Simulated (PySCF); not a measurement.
Gas-phase reaction: 5 SiO2 + (H2SiO)3 = Si2O(OH)6 + 2 Si3O3

Method: PySCF energies plus ideal-gas RRHO corrections (1 bar). † marks an energy on the PBE0/def2-TZVP geometry and frequencies. MP2 freezes the core. All species are closed-shell singlets. No R ln 2 is added for the mirror-image form of Si2O(OH)6. (H2SiO)3, Si2O(OH)6, Si3O3: computed as isolated molecules; such fragments, hydroxides, amides, oligomers or adducts are transient or little studied in the gas. MP2 isn't extrapolated to the basis-set limit; its ΔH°(298 K) is -1271.6 kJ in def2-SVP and -1260.2 kJ in def2-TZVPP. The harmonic model lacks anharmonicity and excited electronic states, which grow with temperature; levels with a mode under 35 cm⁻¹ are left out. Internal rotation in Si2O(OH)6 is treated as a harmonic vibration of one conformer, which makes the entropy rough. Soft modes under 120 cm⁻¹ make the harmonic entropy rough for (H2SiO)3, Si3O3.

| level | ΔE electronic, kJ | ΔH°(298 K), kJ | ΔS°(298 K), J/K | ΔG°(1200 K), kJ |
|---|---|---|---|---|
| HF/def2-TZVP† | -1649 | -1603 | -396 | -1158 |
| M06-2X/def2-TZVP† | -1602 | -1555 | -396 | -1110 |
| MP2/def2-SVP† | -1318 | -1272 | -396 | -827 |
| r2SCAN/def2-TZVP† | -1332 | -1286 | -396 | -841 |
| ωB97M-V/def2-TZVP† | -1534 | -1487 | -396 | -1042 |
ΔH° is lowest at HF/def2-TZVP† and highest at MP2/def2-SVP†. No reference value is set beside these.
